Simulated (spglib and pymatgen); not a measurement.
**CsNbCl$_{6}$: one structure**

Space group C2/c (No. 15); a = 12.291 Å, b = 6.456 Å, c = 12.445 Å, α = γ = 90.00°, β = 102.13°

```tsv
atom	site	symmetry	x	y	z
Cs	4e	2	0.0000	0.1151	0.2500
Nb	4c	-1	0.2500	0.2500	0.0000
Cl	8f	1	0.4200	0.1167	0.1050
Cl	8f	1	0.2143	0.4158	0.1600
Cl	8f	1	0.1537	0.0501	0.5396
```

Problem. Treat the ions as point charges Cs +1, Nb +5, Cl -1: what are the Madelung potentials and the lattice sum per formula unit?

Solution. Ewald energy -125.52 eV per CsNbCl6 (-12111 kJ/mol). Potentials: Cs (4e) -8.08 V, Nb (4c) -35.45 V, Cl (8f at 0.420, 0.117, 0.105) 10.66 V, Cl (8f at 0.214, 0.416, 0.160) 10.95 V, Cl (8f at 0.154, 0.050, 0.540) 11.24 V (zero of potential: the cell average). This is the point-charge term alone, without repulsion, polarisation or covalency.

The structure is the DFT-relaxed one (GGA, GGA+U or r2SCAN) of Materials Project entry mp-1213080. Worked out with spglib and pymatgen to 0.01 Å.
